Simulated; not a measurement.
HAlCl, SMILES `[AlH-][Cl]` (lower singlet) (charge -1, multiplicity 1). This singlet lies 1.12 eV below the relaxed triplet at the level frozen-core CCSD(T)/aug-cc-pVTZ // PBE0-D3(BJ)/def2-TZVPD.

Z-matrix (Å, degrees):
```
Al
H 1 1.6960
Cl 1 2.3021 2 94.71
```
Charge -1, spin multiplicity 1.

The restricted HF start is unstable towards unrestricted orbitals.

Problem. Give the natural occupations of the active orbitals, the CASSCF energy and the corrected energy for frozen-core fic-MRCISD+Q@CASSCF(10e,8o)/aug-cc-pVTZ // PBE0-D3(BJ)/def2-TZVPD.

Solution. 
```yaml
natural_occupations: 2.00, 2.00, 2.00, 1.98, 1.87, 0.09, 0.04, 0.02
CASSCF energy: -702.1284 Ha
corrected_energy: -702.4067 Ha
weight_of_the_reference: 0.906
```
